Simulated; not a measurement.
## SnGe2 (model cell, started as cuprite): following an unstable mode

Aim: this structure of SnGe2 (model cell, started as cuprite) is to be tested for unstable modes, and one is followed downhill.

Calculated with an electronic-structure code; DFT PBEsol, scalar-relativistic, plane waves, PAW.

The structure was built from a prototype and need not be the compound's stable phase.

### 1. The starting structure

It takes space group Pn-3m (No. 224, cubic). Conventional cell: a = 5.946 Å, b = 5.946 Å, c = 5.946 Å, α = 90.00°, β = 90.00°, γ = 90.00°. Sn has 4 Ge at 2.57 Å nearest. Nearest to Ge lie 2 Sn at 2.57 Å. Farther neighbours are not listed.

### 2. The dispersion

The cell comes from relaxations at this level that are not shown. Stability and thermal properties need the whole zone. Linear response on a 2×2×2 q mesh gives force constants as far as a supercell of that size would.

input.yaml reads:

```yaml
crystal:
  lattice:
    - [5.9457589544, 0.0, 0.0]
    - [0.0, 5.9457589544, 0.0]
    - [0.0, 0.0, 5.9457589544]
  atoms:
    - { symbol: Sn, position: [0.0, 0.0, 0.0] }
    - { symbol: Sn, position: [0.5, 0.5, 0.5] }
    - { symbol: Ge, position: [0.25, 0.25, 0.25] }
    - { symbol: Ge, position: [0.75, 0.75, 0.25] }
    - { symbol: Ge, position: [0.75, 0.25, 0.75] }
    - { symbol: Ge, position: [0.25, 0.75, 0.75] }
kpoints:
  mp_grid: { grid: [6, 6, 6] }
hamiltonian:
  xc: pbesol
scf:
  occupations: { method: methfessel_paxton, width: 0.2 }
output:
  eigenvalues: true
phonons:
  method: dfpt
  qmesh: [2, 2, 2]
  temperatures: { t_max: 1000, t_step: 50 }
  qpath:
    path:
      - [[0.0, 0.0, 0.0], [0.0, 0.5, 0.0], [0.5, 0.5, 0.0], [0.0, 0.0, 0.0], [0.5, 0.5, 0.5], [0.0, 0.5, 0.0]]
      - [[0.5, 0.5, 0.5], [0.5, 0.5, 0.0]]
    npoints: 10
```

Command:

```bash
dft run input.yaml --threads 8 --pin off --max-ram 14336MiB --backend cpu --events-out ev --progress --plain --runs-dir out
```

Numbers of over 12 decimals in the logs are rounded to 6 here.

What it wrote:

```text
Warning: phonons: the dynamical matrix that this run interpolates holds no multipole term above the dipole-dipole one, and a site of this crystal is no centre of inversion, so its interpolated transverse optical and acoustic branches and sound speeds can stay off near Gamma, and the density of states and the thermodynamics with them. What a run solves at a wave vector of phonons.qpoints, Gamma apart, where the deck admits one, is free of this, and under fd what a larger phonons.supercell samples
Engine: dft, aarch64-unknown-linux-gnu
Pseudopotentials: kind: paw
Pseudopotential: Sn, paw, valence charge 14, recommended cutoff 420 eV (normal), Sn.paw
Pseudopotential: Ge, paw, valence charge 14, recommended cutoff 420 eV (normal), Ge.paw
Functional definition: PBEsol
  exchange = pbesol_x
  correlation = pbesol_c
Crystal: 6 atoms, lattice volume = 210.195 Å³
Basis set: ecut = 420 eV, 4067 PW (Γ), exchange–correlation on 80×80×80 points (8 copies of the dense FFT grid, shifted against one another)
Bands: 51, of which v1, the nominal top of the filled ones, is band 42 counted from 1 (41 counted from 0)
Symmetry: 48 space group operations
k-points: 20 of 216
Non-local potential: Sn, projectors of the file, l = 0: 2, l = 1: 2, l = 2: 2, l = 3: 2
Non-local potential: Ge, projectors of the file, l = 0: 2, l = 1: 2, l = 2: 3, l = 3: 1
PAW form: soft (Blöchl's): semilocal exchange-correlation on the pseudo side does not see the compensation charge
PAW frozen core: Sn, regenerated for the run's functional, and the local potential with it (the file was generated under x = pbe(κ = 0.804, μ = 0.219515), c = pbe(β = 0.066725))
PAW frozen core: Ge, regenerated for the run's functional, and the local potential with it (the file was generated under x = pbe(κ = 0.804, μ = 0.219515), c = pbe(β = 0.066725))
PAW one-centre angular grid: Sn, 590 points (default); XC on 64 Gauss nodes
PAW one-centre angular grid: Ge, 590 points (default); XC on 64 Gauss nodes
Initial density: superposition of atomic densities (neutral atoms: chi_scale 0, normalization atom), corrected by the library's trained network
Initial wavefunctions: pseudopotential atomic-orbital guess
Functional: x = pbesol(κ = 0.804, μ = 0.123457), c = pbesol(β = 0.046)
SCF iter   1: F=—  HF=-28906.553063 eV  |F-HF|=—  |Δ(HF+E_count)|=         —  Δρ=2.15e-3  dr2=1.19e-2  ethr=1.77e-3  ⟨swp⟩=7.0  Hψ=3887  notcnv=0
preconditioner: auto → LDOS  [metal: Δε(μ)=0.079 eV  Ē_g=6.870 eV  σ=0.200 eV  W_gap=0.32  n_scr=32 (ndim 8)  ℏωp=12.5 eV  f_vac=0.019  D(μ)=4.51/eV (n_scr^D=26)  β→1.0]
SCF iter   2: F=—  HF=-28906.547034 eV  |F-HF|=—  |Δ(HF+E_count)|=   6.03e-3  S|Δr|=    0.00e0  Δρ=3.72e-4  dr2=3.07e-4  ethr=1.42e-5  ⟨swp⟩=2.8  Hψ=2065  notcnv=0
SCF iter   3: F=—  HF=-28906.547119 eV  |F-HF|=—  |Δ(HF+E_count)|=   8.49e-5  S|Δr|=    0.00e0  Δρ=2.47e-4  dr2=1.19e-4  ethr=3.65e-7  ⟨swp⟩=2.0  Hψ=1837  notcnv=0
SCF iter   4: F=—  HF=-28906.547022 eV  |F-HF|=—  |Δ(HF+E_count)|=   9.64e-5  S|Δr|=    0.00e0  Δρ=8.14e-5  dr2=1.00e-5  ethr=1.42e-7  ⟨swp⟩=2.0  Hψ=1837  notcnv=0
SCF iter   5: F=—  HF=-28906.547016 eV  |F-HF|=—  |Δ(HF+E_count)|=   6.71e-6  S|Δr|=    0.00e0  Δρ=1.74e-5  dr2=9.41e-7  ethr=1.19e-8  ⟨swp⟩=2.0  Hψ=1836  notcnv=0
SCF iter   6: F=—  HF=-28906.547015 eV  |F-HF|=—  |Δ(HF+E_count)|=   1.06e-7  S|Δr|=    0.00e0  Δρ=6.65e-6  dr2=9.42e-8  ethr=1.12e-9  ⟨swp⟩=2.0  Hψ=1434  notcnv=0
SCF iter   7: F=—  HF=-28906.547016 eV  |F-HF|=—  |Δ(HF+E_count)|=   1.90e-8  S|Δr|=    0.00e0  Δρ=1.59e-6  dr2=4.76e-9  ethr=1.12e-10  ⟨swp⟩=2.0  Hψ=1445  notcnv=0
SCF iter   8: F=—  HF=-28906.547016 eV  |F-HF|=—  |Δ(HF+E_count)|=  8.80e-10  S|Δr|=    0.00e0  Δρ=2.34e-7  dr2=8.66e-11  ethr=5.67e-12  ⟨swp⟩=2.0  Hψ=1852  notcnv=0
SCF iter   9: F=-28906.547016 eV  HF=-28906.547016 eV  |F-HF|=3.64e-12  |Δ(HF+E_count)|=  2.91e-11  S|Δr|=    0.00e0  Δρ=2.39e-8  dr2=1.56e-12  ethr=1.00e-12  ⟨swp⟩=11.8  Hψ=5093  notcnv=0
SCF 1 converged in 9 iterations: F = -28906.547016 eV  dr2 = 1.56e-12
  greatest PAW one-centre occupation: 0.998 electrons in one spin orbital (limit 2), on the Ge atom at site 5 (counted from 0), in its partial waves of l = 2
Initial density: read from a saved state, or passed on in memory by an earlier SCF of this step, an earlier step, the calling program or the single point that the run made first
iter 1 solved again at ethr=6.13e-7 eV; its pass at ethr=3.10e-3 eV (dr2=5.15e-4 eV) is discarded
SCF iter   1: F=—  HF=-28906.547016 eV  |F-HF|=—  |Δ(HF+E_count)|=         —  Δρ=2.23e-6  dr2=1.24e-8  ethr=6.13e-7  ⟨swp⟩=3.0  Hψ=6122  notcnv=0
eigensolver tolerance schedule: the retry pair's looser diagonalisation over-reported the residual by 41690.60 of it (diagonalisation noise at an unbounded share of the residual, at the tolerance the schedule requests for it); recorded, not acted on — ethr = c·dr2/N_el stays at c = 1.0e-1
preconditioner: auto → LDOS  [metal: Δε(μ)=0.071 eV  Ē_g=6.863 eV  σ=0.200 eV  W_gap=0.29  n_scr=32 (ndim 8)  ℏωp=12.5 eV  f_vac=0.015  D(μ)=4.46/eV (n_scr^D=26)  β→1.0]
SCF iter   2: F=—  HF=-28906.547016 eV  |F-HF|=—  |Δ(HF+E_count)|=   4.94e-7  S|Δr|=    0.00e0  Δρ=2.93e-6  dr2=1.41e-8  ethr=1.47e-11  ⟨swp⟩=4.0  Hψ=2890  notcnv=0
SCF iter   3: F=—  HF=-28906.547016 eV  |F-HF|=—  |Δ(HF+E_count)|=   9.64e-9  S|Δr|=    0.00e0  Δρ=1.16e-6  dr2=3.29e-9  ethr=1.47e-11  ⟨swp⟩=2.0  Hψ=1859  notcnv=0
SCF iter   4: F=—  HF=-28906.547016 eV  |F-HF|=—  |Δ(HF+E_count)|=  4.55e-10  S|Δr|=    0.00e0  Δρ=8.60e-7  dr2=1.86e-9  ethr=3.91e-12  ⟨swp⟩=1.0  Hψ=1020  notcnv=0
SCF iter   5: F=—  HF=-28906.547016 eV  |F-HF|=—  |Δ(HF+E_count)|=  3.97e-10  S|Δr|=    0.00e0  Δρ=6.45e-7  dr2=1.02e-9  ethr=2.22e-12  ⟨swp⟩=1.0  Hψ=1020  notcnv=0
SCF iter   6: F=—  HF=-28906.547016 eV  |F-HF|=—  |Δ(HF+E_count)|=  1.89e-10  S|Δr|=    0.00e0  Δρ=5.05e-7  dr2=6.32e-10  ethr=1.22e-12  ⟨swp⟩=1.0  Hψ=1020  notcnv=0
SCF iter   7: F=—  HF=-28906.547016 eV  |F-HF|=—  |Δ(HF+E_count)|=  2.29e-10  S|Δr|=    0.00e0  Δρ=2.22e-7  dr2=1.23e-10  ethr=1.00e-12  ⟨swp⟩=2.0  Hψ=1108  notcnv=0
SCF iter   8: F=—  HF=-28906.547016 eV  |F-HF|=—  |Δ(HF+E_count)|=  4.73e-11  S|Δr|=    0.00e0  Δρ=8.98e-8  dr2=2.12e-11  ethr=1.00e-12  ⟨swp⟩=1.0  Hψ=1020  notcnv=0
SCF iter   9: F=-28906.547016 eV  HF=-28906.547016 eV  |F-HF|=1.09e-11  |Δ(HF+E_count)|=  3.64e-12  S|Δr|=    0.00e0  Δρ=5.46e-8  dr2=6.47e-12  ethr=1.00e-12  ⟨swp⟩=3.3  Hψ=2079  notcnv=0
SCF 2 converged in 9 iterations: F = -28906.547016 eV  dr2 = 6.47e-12
  greatest PAW one-centre occupation: 0.998 electrons in one spin orbital (limit 2), on the Ge atom at site 3 (counted from 0), in its partial waves of l = 2
phonons: the bands overlap, so this run is a metal and interpolates without the dipole-dipole term. If the crystal is really an insulator or semiconductor, its LO-TO splitting is missing
NSCF: frozen V_eff on 20 k-points
NSCF: frozen V_eff on 68 k-points
DFPT response loops at q = (0, 0, 0) (fractional): preconditioner auto → Kerker (q_TF=auto, 2.342 Å⁻¹) (partly filled bands, converged f_vac=0.015); β = 1.00, the filter's whole step (`scf.mixing.beta` (0.50) is not read by the response loops under this deck's `scf.mixing.preconditioner`; to damp them name `kerker` or `kerker_dos`, under which they read `scf.mixing.beta`, and type it under 1.00, their step now; both keys bind the ground state too); Broyden in place of MSR1
NSCF: frozen V_eff on 224 k-points
DFPT response loops at q = (0, 0, -0.5) (fractional): mixed as the last ones told, above
NSCF: frozen V_eff on 224 k-points
DFPT response loops at q = (0, -0.5, -0.5) (fractional): mixed as the last ones told, above
NSCF: frozen V_eff on 136 k-points
DFPT response loops at q = (-0.5, -0.5, -0.5) (fractional): mixed as the last ones told, above
SCF converged after 9 iterations
Stability not checked: this state was not tested for a lower state beside it, because cold or Methfessel-Paxton smearing, or corrected tetrahedra, fill the levels in a way that the test cannot read (fill_not_monotonic; see scf.lower_state_search)
Free energy (F): -28906.547016 eV
Harris-Foulkes:  -28906.547016 eV  (|F-HF|=3.64e-12)
Internal energy: -28906.544917 eV  (E = F + TS)
E sigma→0 (E₀):  -28906.546491 eV
Entropy (-TS):   -0.002099 eV (-0.350 meV/atom)
Fermi energy:    4.936868 eV
--- Per-component energies (eV) ---
  E_band       = -1124.169105
  E_kinetic    = 809.134403
  E_local      = -13641.316772  (includes V_loc(G=0)·N_el)
  E_nonlocal   = 1605.770787
  E_hartree    = 6240.520839
  E_xc         = -1050.711408
  E_vxc        = -442.065900  (∫ρ·V_xc dr)
  E_paw        = -16032.709631  (= ΣΔE_a)
  E_vpaw       = -1936.734973  (= ΣTr[D̂ρ^β])
  E_aug_tail   = 0.001678  (compensation charges beyond the density's cutoff)
  E_ewald      = -6841.476236
  E_core_change = 4.241424  (= ΣΔE_core)
  E_smearing   = -0.002099  (= −TS)
  E_closure    = -0.000000  (closes the sum)
  Σ components = -28906.547016   (vs F -28906.547016, Δ=0.00e0)
--- Band table (eV; the first three rows and the last of 20) ---
  k-point 0: bands = [... 38 lower, 2.4383, 3.2932, 3.2932, 5.6363, 5.6363, 5.6363, 6.4839, 6.4839, ... 5 higher]
  k-point 1: bands = [... 38 lower, 3.3925, 3.4329, 3.5007, 5.3488, 5.3572, 5.3572, 6.3427, 6.3427, ... 5 higher]
  k-point 2: bands = [... 38 lower, 3.6855, 3.8140, 4.4033, 4.7513, 5.1921, 5.1921, 5.8842, 5.9150, ... 5 higher]
  k-point 19: bands = [... 38 lower, 2.9882, 4.7665, 4.7665, 4.7665, 6.4317, 6.4317, 6.6838, 6.6838, ... 5 higher]
--- Phonons (Γ-DFPT): 2 representative perturbations + reference (Σ response iterations 6) ---
  ASR residual: 6.436e-5 → 0.000e0 eV/Å²; symmetrization residual: 4.475e-6 eV/Å²
  ASR residual per site (eV/Å²): 9.30e-6 9.30e-6 6.44e-5 6.44e-5 6.44e-5 6.44e-5
  Γ frequencies (cm⁻¹): -111.75 -111.75 -111.75 -111.55 -111.55 -89.10 -89.10 -89.10 0.00 0.00 0.00 120.99 120.99 120.99 216.96 258.05 258.05 258.05
--- Phonons (arbitrary-q DFPT): 4 irreducible q on the 2×2×2 mesh ---
  q = [0.0000, 0.0000, 0.0000] (star 1, of the zone-centre solve; hermiticity 1.40e-6, symmetrization 8.39e-12): -111.75 -111.75 -111.75 -111.55 -111.55 -89.10 -89.10 -89.10 -0.00 0.00 0.00 120.99 120.99 120.99 216.96 258.05 258.05 258.05
  q = [0.0000, 0.0000, -0.5000] (star 3, 4 solved perturbations in 284 linear systems a pass and spin channel, the states on 112 of 216 k-point pairs; hermiticity 2.28e-6, symmetrization 1.17e-8): -119.39 -119.39 -104.33 -104.33 -96.27 -96.27 -85.41 -85.41 -36.52 -36.52 75.02 75.02 114.70 114.70 241.22 241.22 259.03 259.03
  q = [0.0000, -0.5000, -0.5000] (star 3, 4 solved perturbations in 284 linear systems a pass and spin channel, the states on 112 of 216 k-point pairs; hermiticity 5.02e-6, symmetrization 1.17e-8): -114.80 -114.80 -105.24 -105.24 -92.01 -92.01 -83.60 -83.60 -35.48 -35.48 73.03 73.03 119.47 119.47 236.46 236.46 255.84 255.84
  q = [-0.5000, -0.5000, -0.5000] (star 1, 2 solved perturbations in 108 linear systems a pass and spin channel, the states on 68 of 216 k-point pairs; hermiticity 1.58e-6, symmetrization 1.02e-9): -124.82 -124.82 -124.82 -84.41 -84.41 -84.41 -74.34 -74.34 -35.85 -35.85 -35.85 124.24 124.24 124.24 210.55 259.04 259.04 259.04
  sum rule: each row above includes the acoustic sum rule's correction from the zone centre's row sums; it moved no ω² by more than (0.69 cm⁻¹)²
  mesh force constants: q→R imaginary residual 2.82e-17; ASR residual 6.436e-5 → 0.000e0 eV/Å²; symmetrization residual 7.994e-15 eV/Å²
  interpolated dispersion: 62 rows × 18 modes
  density of states and harmonic sums: on the 12×12×12 q-mesh, interpolated from the force constants of a 2×2×2 supercell (no non-analytic term)
  largest difference from the sums on the solved wave vectors: F 6.77e-2 eV, S 8.51e-5 and C_V 1.91e-5 eV/K
  zero-point energy: 0.084953 eV/cell   skipped modes (ω ≤ 0): 848, of them read as no rigid motion or as one in doubt: 845 (1.005e1 modes/cell left out, lowest -124.82 cm⁻¹)   left out of the sums: 5.58e-1 of the cell's modes: C_V's classical limit lies that fraction below 3 k_B per atom; for a crystal, a wire or a layer, F and S can be off by more, and a phonons.interpolated_qmesh denser along its periods is the remedy for the sampling
```

Wall time 4.9 min (8 threads of Arm Neoverse N1, shared host); peak memory 3.3 GiB; 36 min of CPU time.

The column dr2 measures how far the density is from self-consistency, as an energy; F and HF (Harris–Foulkes) agree once it is small.

This step gave:

```yaml
volume_per_atom: 35.03 Å³
gap_on_the_k_mesh: 0 eV
sum_rule_residual_before_enforcement: 6.44e-5 eV/Å²
lowest_frequency_on_the_path: -124.8 cm⁻¹
point_group: m-3m
highest_frequency_on_the_path_or_at_a_solved_wavevector: 259.0 cm⁻¹
highest_optical_mode_at_the_zone_centre_no_lo_to_term: 258.1 cm⁻¹
lowest_optical_zone_centre_mode: -111.8 cm⁻¹
lowest_mode_on_the_q_mesh_acoustic_modes_at_gamma_apart: -124.8 cm⁻¹
```

Frequencies (cm⁻¹) solved at each irreducible wavevector; negative means imaginary. Frequencies by wavevector, by row:

| q in reciprocal lattice units | star | mode 1 | mode 2 | mode 3 | mode 4 | mode 16 | mode 17 | mode 18 |
| --- | --- | --- | --- | --- | --- | --- | --- | --- |
| 0 0 0 | 1 | -111.8 | -111.8 | -111.8 | -111.5 | 258.1 | 258.1 | 258.1 |
| 0 0 -0.5 | 3 | -119.4 | -119.4 | -104.3 | -104.3 | 241.2 | 259 | 259 |
| 0 -0.5 -0.5 | 3 | -114.8 | -114.8 | -105.2 | -105.2 | 236.5 | 255.8 | 255.8 |
| -0.5 -0.5 -0.5 | 1 | -124.8 | -124.8 | -124.8 | -84.4 | 259 | 259 | 259 |

Interpolated from a 2×2×2 q mesh. The phonon branches at the labelled points (cm⁻¹):

| point | branch 1 | branch 2 | branch 3 | branch 4 | branch 15 | branch 16 | branch 17 | branch 18 |
| --- | --- | --- | --- | --- | --- | --- | --- | --- |
| Γ | -112 | -112 | -112 | -112 | 217 | 258 | 258 | 258 |
| halfway | -116 | -116 | -111 | -105 | 226 | 254 | 258 | 258 |
| X | -119 | -119 | -104 | -104 | 241 | 241 | 259 | 259 |
| halfway | -115 | -115 | -109 | -109 | 239 | 239 | 258 | 258 |
| M | -115 | -115 | -105 | -105 | 236 | 236 | 256 | 256 |
| halfway | -114 | -114 | -110 | -110 | 229 | 250 | 257 | 258 |
| Γ | -112 | -112 | -112 | -112 | 217 | 258 | 258 | 258 |
| halfway | -118 | -118 | -101 | -101 | 227 | 249 | 258 | 258 |
| R | -125 | -125 | -125 | -84 | 210 | 259 | 259 | 259 |
| halfway | -120 | -118 | -108 | -103 | 226 | 248 | 257 | 258 |
| X | -119 | -119 | -104 | -104 | 241 | 241 | 259 | 259 |
| jump to R | -125 | -125 | -125 | -84 | 210 | 259 | 259 | 259 |
| halfway | -122 | -122 | -114 | -93 | 219 | 252 | 257 | 257 |
| M | -115 | -115 | -105 | -105 | 236 | 236 | 256 | 256 |

Symmetry leaves 4 wavevectors to solve. The lowest mode among them, the acoustic zeros apart, lies at q = (-0.5, -0.5, -0.5) and is imaginary, 124.8i cm⁻¹, so the energy falls along it.

### 3. The mode frozen in, largest atomic shift 0 Å

The mode followed lies at q = (0, 0, -0.5) with frequency 119.4i cm⁻¹ and is 2-fold degenerate, one of the unstable modes though not the softest. At small amplitude the distorted cell has space group no. 112 by a symmetry search on the positions. The undistorted cell that holds it gives the zero of energy on the same k mesh.

System of this step: SnGe2 (model cell, started as cuprite). It takes space group Pn-3m (No. 224, cubic). The conventional cell has a = 5.946 Å, b = 5.946 Å, c = 5.946 Å, α = 90.00°, β = 90.00°, γ = 90.00°. Nearest to Sn lie 4 Ge at 2.57 Å. Nearest to Ge lie 2 Sn at 2.57 Å. Farther neighbours are not listed.

input.yaml reads:

```yaml
crystal:
  lattice:
    - [5.9457589544, 0.0, 0.0]
    - [0.0, 5.9457589544, 0.0]
    - [0.0, 0.0, 11.8915179088]
  atoms:
    - { symbol: Sn, position: [0.0, 0.0, 0.0] }
    - { symbol: Sn, position: [0.0, 0.0, 0.5] }
    - { symbol: Sn, position: [0.5, 0.5, 0.25] }
    - { symbol: Sn, position: [0.5, 0.5, 0.75] }
    - { symbol: Ge, position: [0.25, 0.25, 0.125] }
    - { symbol: Ge, position: [0.25, 0.25, 0.625] }
    - { symbol: Ge, position: [0.75, 0.75, 0.125] }
    - { symbol: Ge, position: [0.75, 0.75, 0.625] }
    - { symbol: Ge, position: [0.75, 0.25, 0.375] }
    - { symbol: Ge, position: [0.75, 0.25, 0.875] }
    - { symbol: Ge, position: [0.25, 0.75, 0.375] }
    - { symbol: Ge, position: [0.25, 0.75, 0.875] }
kpoints:
  mp_grid: { grid: [6, 6, 4] }
hamiltonian:
  xc: pbesol
scf:
  occupations: { method: methfessel_paxton, width: 0.2 }
output:
  forces: true
  stress: true
  eigenvalues: true
```

What it wrote:

```text
[...]
Crystal: 12 atoms, lattice volume = 420.390 Å³
Basis set: ecut = 420 eV, 8183 PW (Γ), exchange–correlation on 80×80×160 points (8 copies of the dense FFT grid, shifted against one another)
Bands: 101, of which v1, the nominal top of the filled ones, is band 84 counted from 1 (83 counted from 0)
Symmetry: 32 space group operations
[...]
k-points: 30 of 144
[...]
k-point 0: bands = [... 80 lower, 4.1570, 4.3094, 4.3094, 5.2433, 5.2433, 5.6349, 5.6349, 5.6370, ... 13 higher]
  k-point 1: bands = [... 80 lower, 3.9332, 4.4824, 4.5975, 5.1978, 5.1978, 5.4414, 5.4414, 5.4691, ... 13 higher]
  k-point 2: bands = [... 80 lower, 4.0251, 4.0251, 5.0669, 5.0669, 5.2351, 5.2351, 5.2351, 5.2351, ... 13 higher]
  k-point 29: bands = [... 80 lower, 4.2272, 4.2272, 5.3283, 5.3283, 5.7286, 5.7286, 6.1062, 6.1062, ... 13 higher]
[key lines of the parts left out:]
SCF converged after 7 iterations
Free energy (F): -57813.088954 eV
Fermi energy:    4.961029 eV
P = ⅓ Tr σ = 0.0125 GPa (0.125 kbar)
```

Wall time 16 s (8 threads); peak memory 2.4 GiB; 2.1 min of CPU time.

This step gave:

```yaml
pressure: 0.01245 GPa
energy_from_the_undistorted_cell: 0 meV/atom
```

The run ends at a pressure of 0.01 GPa.

### 4. The mode frozen in, largest atomic shift 0.6 Å

The atoms are moved along the unstable eigenvector, the largest shift by 0.6 Å, with the cell fixed.

input.yaml reads:

```yaml
crystal:
  lattice:
    - [5.9457589544, 0.0, 0.0]
    - [0.0, 5.9457589544, 0.0]
    - [0.0, 0.0, 11.8915179088]
  atoms:
    - { symbol: Sn, position: [0.0, 0.0, 0.0] }
    - { symbol: Sn, position: [0.0, 0.0, 0.5] }
    - { symbol: Sn, position: [0.5, 0.5, 0.25] }
    - { symbol: Sn, position: [0.5, 0.5, 0.75] }
    - { symbol: Ge, position: [0.3213557465, 0.1786442535, 0.125] }
    - { symbol: Ge, position: [0.1786442535, 0.3213557465, 0.625] }
    - { symbol: Ge, position: [0.6786442535, 0.8213557465, 0.125] }
    - { symbol: Ge, position: [0.8213557465, 0.6786442535, 0.625] }
    - { symbol: Ge, position: [0.6786442535, 0.1786442535, 0.375] }
    - { symbol: Ge, position: [0.8213557465, 0.3213557465, 0.875] }
    - { symbol: Ge, position: [0.3213557465, 0.8213557465, 0.375] }
    - { symbol: Ge, position: [0.1786442535, 0.6786442535, 0.875] }
kpoints:
  mp_grid: { grid: [6, 6, 4] }
hamiltonian:
  xc: pbesol
scf:
  occupations: { method: methfessel_paxton, width: 0.2 }
output:
  forces: true
  stress: true
  eigenvalues: true
```

What it wrote:

```text
[...]
Crystal: 12 atoms, lattice volume = 420.390 Å³
Basis set: ecut = 420 eV, 8183 PW (Γ), exchange–correlation on 80×80×160 points (8 copies of the dense FFT grid, shifted against one another)
Bands: 101, of which v1, the nominal top of the filled ones, is band 84 counted from 1 (83 counted from 0)
Symmetry: 8 space group operations
[...]
k-point 0: bands = [... 80 lower, 3.8385, 4.2727, 4.7146, 4.7146, 4.8232, 4.9837, 5.6013, 5.6013, ... 13 higher]
  k-point 1: bands = [... 80 lower, 3.6275, 4.1105, 4.6697, 4.6697, 5.1259, 5.1463, 5.8020, 5.8020, ... 13 higher]
  k-point 2: bands = [... 80 lower, 3.8007, 3.8007, 4.6345, 4.6345, 5.3725, 5.3725, 6.1368, 6.1368, ... 13 higher]
  k-point 29: bands = [... 80 lower, 4.1249, 4.1249, 5.4849, 5.4849, 5.5035, 5.5035, 5.8592, 5.8592, ... 13 higher]
[key lines of the parts left out:]
SCF converged after 7 iterations
Free energy (F): -57817.486902 eV
Fermi energy:    4.948051 eV
P = ⅓ Tr σ = -2.7758 GPa (-27.758 kbar)
```

Elapsed: 26 s, on 8 threads; peak memory 2.2 GiB.

Numbers from this step:

| Property | Result |
| --- | --- |
| pressure | -2.776 GPa |
| energy from the undistorted cell | -366.6 meV/atom |

The energy, extrapolated to zero smearing, is -366.59 meV/atom against the undistorted cell.

The run ends at a pressure of -2.78 GPa, with forces up to 1.5 eV/Å.

[end of part 1 of 2]

[Logs are printed without paths, hosts, clocks, repeated set-up lines and the standing remarks that a program may print on its own settings, such as how far it seeks lower states.]

[Hosts, paths, dates, database ids (printed as entryN), source tags and the programs' standing remarks are cut or masked in the printed files.]
